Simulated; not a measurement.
Species: chloro(trifluoro)silane, sum formula SiClF$_{3}$, net charge 0, singlet state. 
Coordinates optimised at B3LYP-D3(BJ)/def2-TZVP:
SMILES: F[Si](F)(F)Cl
```xyz
5

Si    -0.3309    -0.0011     0.0428
F     -0.9308     1.4154    -0.2804
F     -1.0035    -1.0564    -0.9085
F     -0.6909    -0.3680     1.5282
Cl     1.6623     0.0057    -0.2148
```
Charge 0, spin multiplicity 1.

Quantity: vertical triplet-singlet gap (E(triplet) - E(singlet); each state is the SCF solution reached for its spin; the molecule has degenerate orbitals, so one determinant may break the symmetry), in eV. Valence correlation only, unless marked. Open shells are spin-unrestricted. No spin-orbit coupling. Non-relativistic. CBS(X,Y): correlation extrapolated as X^-3; Hartree-Fock from the larger set. The bracket is a focal-point correction in the basis named.

```json
[
 {"level": "HF/aug-cc-pV(T+d)Z", "program": "unnamed code", "vertical triplet-singlet gap (eV)": "8.61", "minus last row": "-0.29"},
 {"level": "HF/aug-cc-pV(Q+d)Z", "program": "unnamed code", "vertical triplet-singlet gap (eV)": "8.60", "minus last row": "-0.30"},
 {"level": "SVWN5/def2-TZVPD", "program": "unnamed code", "vertical triplet-singlet gap (eV)": "8.04", "minus last row": "-0.86"},
 {"level": "B3LYP/def2-TZVPD", "program": "unnamed code", "vertical triplet-singlet gap (eV)": "8.33", "minus last row": "-0.57"},
 {"level": "BHLYP/def2-TZVPD", "program": "unnamed code", "vertical triplet-singlet gap (eV)": "8.61", "minus last row": "-0.29"},
 {"level": "CAM-B3LYP/def2-TZVPD", "program": "unnamed code", "vertical triplet-singlet gap (eV)": "8.51", "minus last row": "-0.39"},
 {"level": "B2PLYP/def2-TZVPD", "program": "unnamed code", "vertical triplet-singlet gap (eV)": "8.58", "minus last row": "-0.32"},
 {"level": "MP2/aug-cc-pV(D+d)Z", "program": "unnamed code", "vertical triplet-singlet gap (eV)": "8.87", "minus last row": "-0.03"},
 {"level": "MP2/aug-cc-pV(Q+d)Z", "program": "unnamed code", "vertical triplet-singlet gap (eV)": "9.01", "minus last row": "0.11"},
 {"level": "RI-MP2/aug-cc-pV(T+d)Z", "program": "unnamed code", "vertical triplet-singlet gap (eV)": "8.93", "minus last row": "0.03"},
 {"level": "CCSD/aug-cc-pV(Q+d)Z", "program": "unnamed code", "vertical triplet-singlet gap (eV)": "8.87", "minus last row": "-0.03"},
 {"level": "RI-MP2/CBS(aug-cc-pV(T+d)Z,aug-cc-pV(Q+d)Z)+[CCSD(T)-MP2]/aug-cc-pV(D+d)Z", "program": "unnamed code", "vertical triplet-singlet gap (eV)": "8.89", "minus last row": "-0.01"},
 {"level": "RI-MP2/CBS(aug-cc-pV(T+d)Z,aug-cc-pV(Q+d)Z)+[CCSD(T)-MP2]/aug-cc-pV(T+d)Z", "program": "unnamed code", "vertical triplet-singlet gap (eV)": "8.89", "minus last row": "-0.01"},
 {"level": "RI-MP2/CBS(aug-cc-pV(T+d)Z,aug-cc-pV(Q+d)Z)+[CCSD(T)-MP2]/aug-cc-pV(Q+d)Z", "program": "unnamed code", "vertical triplet-singlet gap (eV)": "8.89", "minus last row": "-0.01"},
 {"level": "CCSD(T)/CBS(aug-cc-pV(T+d)Z,aug-cc-pV(Q+d)Z)", "program": "unnamed code", "vertical triplet-singlet gap (eV)": "8.90", "minus last row": "0.00"}
]
```
